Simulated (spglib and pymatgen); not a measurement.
An unreduced description of a crystal follows.

```
Co5B2P
1.0
    0.00000     5.36704     0.00000
    2.68352     2.68352     5.12785
    5.36704     0.00000     0.00000
B Co P
4 10 2
Direct
  0.18647   0.92023   0.00762
  0.68647   0.92023   0.26356
  0.43053   0.92023   0.76356
  0.93053   0.92023   0.50762
  0.61868   0.64055   0.19577
  0.77800   0.64055   0.69577
  0.83900   0.19991   0.07541
  0.80850   0.92023   0.88559
  0.99832   0.19991   0.57541
  0.11868   0.64055   0.35509
  0.27800   0.64055   0.85509
  0.30850   0.92023   0.38559
  0.49832   0.19991   0.41609
  0.33900   0.19991   0.91609
  0.55850   0.42023   0.63559
  0.05850   0.42023   0.13559
```

Determine the space group and list the independent atoms.

Tetragonal, point group 4/mmm, Pearson symbol tI32; the primitive cell holds 16 atoms. Sites, in one of the equivalent choices of origin:

Space group I4/mcm (No. 140); a = b = 5.3670 Å, c = 10.2557 Å, α = β = γ = 90.00°

```tsv
atom	site	symmetry	x	y	z
Co	4c	4/m..	0.0000	0.0000	0.0000
Co	16l	..m	0.3297	0.1703	0.1398
B	8h	m.2m	0.1220	0.3780	0.0000
P	4a	422	0.0000	0.0000	0.2500
```

The structure is the DFT-relaxed one (GGA, GGA+U or r2SCAN) of Materials Project entry mp-1188319. Worked out with spglib and pymatgen to 0.01 Å.
